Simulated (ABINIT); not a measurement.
An input for ABINIT 10.8.3 (GaAs (F-43m)):

```
acell 3*1.0 Angstrom
rprim 
  0.000000000000 2.826850000000 2.826850000000
  2.826850000000 0.000000000000 2.826850000000
  2.826850000000 2.826850000000 0.000000000000
ntypat 2
znucl 31 33
natom 2
typat 1 2
xred 
  0.000000000000 0.000000000000 0.000000000000
  0.250000000000 0.250000000000 0.250000000000
pp_dirpath "pseudos"
pseudos "Ga.upf, As.upf"
ecut 45
iscf -2
irdden 1
kptopt 0
nkpt 50
kpt 
  0.00000000 0.00000000 0.00000000
  -0.06250000 -0.06250000 0.00000000
  -0.12500000 -0.12500000 0.00000000
  -0.18750000 -0.18750000 0.00000000
  -0.25000000 -0.25000000 0.00000000
  -0.31250000 -0.31250000 0.00000000
  -0.37500000 -0.37500000 0.00000000
  -0.43750000 -0.43750000 0.00000000
  -0.50000000 -0.50000000 0.00000000
  -0.48437500 -0.48437500 0.03125000
  -0.46875000 -0.46875000 0.06250000
  -0.45312500 -0.45312500 0.09375000
  -0.43750000 -0.43750000 0.12500000
  -0.42187500 -0.42187500 0.15625000
  -0.40625000 -0.40625000 0.18750000
  -0.39062500 -0.39062500 0.21875000
  -0.37500000 -0.37500000 0.25000000
  -0.37500000 0.00000000 0.37500000
  -0.32812500 0.00000000 0.32812500
  -0.28125000 0.00000000 0.28125000
  -0.23437500 0.00000000 0.23437500
  -0.18750000 0.00000000 0.18750000
  -0.14062500 0.00000000 0.14062500
  -0.09375000 0.00000000 0.09375000
  -0.04687500 0.00000000 0.04687500
  0.00000000 0.00000000 0.00000000
  0.00000000 0.00000000 0.06250000
  0.00000000 0.00000000 0.12500000
  0.00000000 0.00000000 0.18750000
  0.00000000 0.00000000 0.25000000
  0.00000000 0.00000000 0.31250000
  0.00000000 0.00000000 0.37500000
  0.00000000 0.00000000 0.43750000
  -0.00000000 -0.00000000 0.50000000
  -0.06250000 -0.03125000 0.46875000
  -0.12500000 -0.06250000 0.43750000
  -0.18750000 -0.09375000 0.40625000
  -0.25000000 -0.12500000 0.37500000
  -0.31250000 -0.15625000 0.34375000
  -0.37500000 -0.18750000 0.31250000
  -0.43750000 -0.21875000 0.28125000
  -0.50000000 -0.25000000 0.25000000
  -0.50000000 -0.28125000 0.21875000
  -0.50000000 -0.31250000 0.18750000
  -0.50000000 -0.34375000 0.15625000
  -0.50000000 -0.37500000 0.12500000
  -0.50000000 -0.40625000 0.09375000
  -0.50000000 -0.43750000 0.06250000
  -0.50000000 -0.46875000 0.03125000
  -0.50000000 -0.50000000 0.00000000
istwfk *1
nband 32
nbdbuf 5
tolwfr 1e-07
nstep 50
prtwf 0
prtvol 0
indata_prefix "in"
outdata_prefix "out"
tmpdata_prefix "tmp"
```

```sh
OMP_NUM_THREADS=1 mpirun -n 4 abinit run.abi > log
```

How long will it take on 4 MPI ranks of Arm Neoverse V1, shared host, and how much memory?

It took 27 s; on shared hardware allow 14 s to 54 s. Peak host memory was 0.37 GiB.

[Paths, hosts, dates, memory and timing lines, banners, echoed tables and standing remarks are left out of the program output.]

[Logs are printed without paths, hosts, clocks, repeated set-up lines and the standing remarks that a program may print on its own settings, such as how far it seeks lower states.]

[Runs of the session that timed out or met a known fault of the program may be left out.]

[Hosts, paths, dates, database ids (printed as entryN), source tags and the programs' standing remarks are cut or masked in the printed files.]

[G0W0 gaps are taken among the corrected bands and points alone; a level outside them can change the order at an edge.]

[Where the unnamed code stands beside ABINIT at settings called matched, ABINIT's density can come from a denser mesh and the files from another edition; pairs whose starting gaps differed by over 0.03 eV were left out, so agreement reads better than it is.]
